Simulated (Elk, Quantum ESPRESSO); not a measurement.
An Elk input for a self-consistent single point of IrRu (P1, 2 atoms in the cell) (DFT, PBEsol, all-electron FP-LAPW, Elk's shipped species files, APW+lo basis with extra local orbitals):

```
tasks
  0

xctype
  22

tforce
  .true.

rgkmax
  7.5

gmaxvr
  18.0

lmaxapw
  10

lmaxo
  8

nxlo
  2

lorbcnd
  .true.

lradstp
  2

nrmtscf
  2.0

lmaxi
  4

swidth
  0.00499791

maxscl
  100

scale
  5.149333305

avec
    1.0000000000    0.0000000139    0.0000000000
   -0.5000000121    0.8660253968    0.0000000000
    0.0000000000    0.0000000000    1.5893002924

atoms
  2
  'Ru.in'
  1
  0.6426570000  0.3372390000  0.0043150000    0.0 0.0 0.0
  'Ir.in'
  1
  0.0240100000  -0.0039060000  0.4956850000    0.0 0.0 0.0

ngridk
  11 11 6
```

Write the same calculation as an input for Quantum ESPRESSO.

One input that does it (others would too):

```fortran
&control
   calculation = 'scf',
   prefix = 'irru',
   outdir = './work',
   pseudo_dir = './',
   tprnfor = .true.,
   tstress = .true.,
/
&system
   ibrav = 0,
   nat = 2,
   ntyp = 2,
   ecutwfc = 40,
   ecutrho = 320,
   occupations = 'smearing',
   smearing = 'fermi-dirac',
   degauss = 0.0099958,
/
&electrons
   conv_thr = 1.0d-9,
   mixing_beta = 0.4,
/
ATOMIC_SPECIES
Ru   101.0700  ru_pbesol_v1.2.uspp.F.UPF
Ir   192.2170  ir_pbesol_v1.2.uspp.F.UPF
CELL_PARAMETERS angstrom
   2.72491000     0.00000000     0.00000000
  -1.36245500     2.35984100     0.00000000
   0.00000000     0.00000000     4.33070000
ATOMIC_POSITIONS crystal
Ru    0.64265700    0.33723900    0.00431500
Ir    0.02401000   -0.00390600    0.49568500
K_POINTS automatic
11 11 6  0 0 0
```

Basis settings and potentials, where a program has them, do not carry over. This input uses DFT, PBEsol, plane waves, GBRV 1.5 ultrasoft (PBESOL) pseudopotentials.

The starting cell comes from a database of computed structures (which also holds hypothetical and non-ambient phases and stackings), without a prior relaxation at this level. Its atoms were displaced at random from the sites of space group no. 187.
